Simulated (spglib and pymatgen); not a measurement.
The cell below is in an arbitrary setting: basis, origin, orientation and order of atoms are not standard.

```
CsSrBr3
1.0
    0.00000   -11.79237     8.21232
    0.00000    11.79237     0.00000
   -8.50670   -11.79237     8.21232
Br Cs Sr
12 4 4
Direct
  0.75463   0.30898   0.27793
  0.75463   0.89148   0.27793
  0.75973   0.98444   0.86579
  0.34759   0.40194   0.77793
  0.75973   0.40194   0.86579
  0.19294   0.81656   0.05595
  0.34759   0.98444   0.77793
  0.16677   0.89148   0.36579
  0.16112   0.81656   0.58777
  0.35324   0.47686   0.55595
  0.16677   0.30898   0.36579
  0.32142   0.47686   0.08777
  0.67945   0.37736   0.13024
  0.79621   0.37736   0.51348
  0.83491   0.91606   0.01348
  0.71815   0.91606   0.63024
  0.25718   0.64671   0.57186
  0.25718   0.64671   0.07186
  0.25718   0.14671   0.57186
  0.25718   0.14671   0.07186
```

Problem. Find the space group, the conventional cell and the occupied Wyckoff positions.

Solution. Orthorhombic, point group mmm, Pearson symbol oP20; the primitive cell holds 20 atoms. Sites, in one of the equivalent choices of origin:

Space group Pnma (No. 62); a = 8.507 Å, b = 11.792 Å, c = 8.212 Å, α = 90.00°, β = 90.00°, γ = 90.00°

```json
[
 {"atom": "Cs", "site": "4c", "symmetry": ".m.", "x": "0.4416", "y": "0.2500", "z": "0.0193"},
 {"atom": "Sr", "site": "4a", "symmetry": "-1", "x": "0.0000", "y": "0.0000", "z": "0.0000"},
 {"atom": "Br", "site": "8d", "symmetry": "1", "x": "0.2061", "y": "0.0413", "z": "0.2965"},
 {"atom": "Br", "site": "4c", "symmetry": ".m.", "x": "0.0159", "y": "0.2500", "z": "0.9198"}
]
```

Structure: Materials Project mp-1213104, relaxed with DFT. Worked out with spglib and pymatgen to 0.01 Å.
